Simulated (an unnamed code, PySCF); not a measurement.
Process, species as SMILES: CO[SiH2]OC [dimethoxysilane] → CO[SiH2] + C[O] (the O-Si bond at the site shown breaks; other sites are not compared here)
Structures are relaxed separately at B3LYP-D3(BJ)/def2-TZVP in the unnamed code, one conformer each, not searched for the lowest. Frequencies are from the unnamed code or PySCF.

Wanted: bond dissociation energy (enthalpy at 298 K, with B3LYP-D3(BJ) rigid-rotor harmonic-oscillator terms), in kcal/mol. Cores are frozen in the correlated levels unless marked. Open shells are spin-unrestricted. No spin-orbit coupling. No relativistic terms. CBS(X,Y): correlation extrapolated as X^-3; Hartree-Fock from the larger set. [CCSD(T)-MP2]/basis is that difference in the basis named.

RI-MP2/CBS(cc-pV(T+d)Z,cc-pV(Q+d)Z)+[CCSD(T)-MP2]/cc-pV(T+d)Z (unnamed code) gives 120.6 kcal/mol.

### Question
Another calculation gave 111.8 kcal/mol. Which level was it?
(A) wB97M-V/def2-TZVPD (unnamed code)
(B) BLYP/def2-TZVPD (unnamed code)
(C) r2SCAN/def2-TZVPD (unnamed code)
(D) B97M-V/def2-TZVPD (unnamed code)

### Answer
D, B97M-V/def2-TZVPD (unnamed code). The others give 108.2 (r2SCAN), 117.0 (wB97M-V), 103.4 (BLYP) kcal/mol.
